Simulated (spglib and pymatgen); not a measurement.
Space group P-1 (No. 2); a = 5.459 Å, b = 7.004 Å, c = 9.594 Å, α = 89.96°, β = 79.54°, γ = 70.87°

| atom | site | symmetry | x | y | z |
|---|---|---|---|---|---|
| V | 2i | 1 | 0.2291 | 0.3635 | 0.4150 |
| V | 2i | 1 | 0.6791 | 0.0834 | 0.2450 |
| V | 2i | 1 | 0.7753 | 0.1356 | 0.5816 |
| V | 2i | 1 | 0.3078 | 0.4266 | 0.7562 |
| V | 2i | 1 | 0.1772 | 0.8020 | 0.0674 |
| V | 2i | 1 | 0.1798 | 0.3019 | 0.0637 |
| O | 2i | 1 | 0.8692 | 0.0196 | 0.3906 |
| O | 2i | 1 | 0.3583 | 0.0763 | 0.3484 |
| O | 2i | 1 | 0.0991 | 0.6440 | 0.4719 |
| O | 2i | 1 | 0.0541 | 0.4232 | 0.2464 |
| O | 2i | 1 | 0.7899 | 0.4570 | 0.0320 |
| O | 2i | 1 | 0.1866 | 0.2006 | 0.8551 |
| O | 2i | 1 | 0.4103 | 0.2994 | 0.5741 |
| O | 2i | 1 | 0.3354 | 0.7416 | 0.2131 |
| O | 2i | 1 | 0.0081 | 0.0967 | 0.1093 |
| O | 2i | 1 | 0.5627 | 0.3656 | 0.2964 |
| O | 2i | 1 | 0.5176 | 0.1809 | 0.0664 |

Do the factor-group analysis of the Γ-point phonons.

Point group -1, 34 atoms in the primitive cell, 102 modes. Γ = 51Ag + 51Au. Acoustic: 3Au. IR active: 48Au. Raman active: 51Ag. Silent: none. (Labels as in phonopy's character tables, standard setting.)

Structure: Materials Project mp-30518, relaxed with DFT. By spglib and pymatgen, symprec 0.01 Å.
